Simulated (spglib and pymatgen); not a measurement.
Simulated powder pattern, Cu Kα1, λ = 1.54056 Å (kinematic, ideal powder, no thermal factors, no anomalous dispersion; the 14 strongest lines at most, above 1 %, up to 2θ = 90°):

```
2θ (°)  I/Imax (%)
------  ----------
23.14           22
25.64           36
31.13           50
33.07           21
33.18           17
40.75          100
41.77           18
47.31           16
49.65           12
52.68           14
54.58           10
62.47           14
71.13          9.8
83.47          9.6
```

**Question.** To which candidate does the pattern belong?
A) Dy2(NiB2)3, Cmmm (No. 65), a = 7.6797 Å, b = 8.6431 Å, c = 3.4719 Å, α = β = γ = 90.00°
B) Ni(BW)2, Immm (No. 71), a = 3.1922 Å, b = 4.5474 Å, c = 7.0663 Å, α = β = γ = 90.00°
C) Si2Ni6B, P-62m (No. 189), a = b = 6.0719 Å, c = 2.8154 Å, α = β = 90.00°, γ = 120.00°
D) Ni6Ge2B, P-62m (No. 189), a = b = 6.1405 Å, c = 2.9295 Å, α = β = 90.00°, γ = 120.00°

**Answer.** A, Dy2(NiB2)3, Cmmm (No. 65), a = 7.6797 Å, b = 8.6431 Å, c = 3.4719 Å, α = β = γ = 90.00°

Other candidates: Si2Ni6B, DFT-relaxed, Materials Project mp-4720; Ni6Ge2B, DFT-relaxed, Materials Project mp-1078540; Ni(BW)2, DFT-relaxed, Materials Project mp-1070761.

The structure is the DFT-relaxed one (GGA, GGA+U or r2SCAN) of Materials Project entry mp-1103438. By spglib and pymatgen, symprec 0.01 Å.
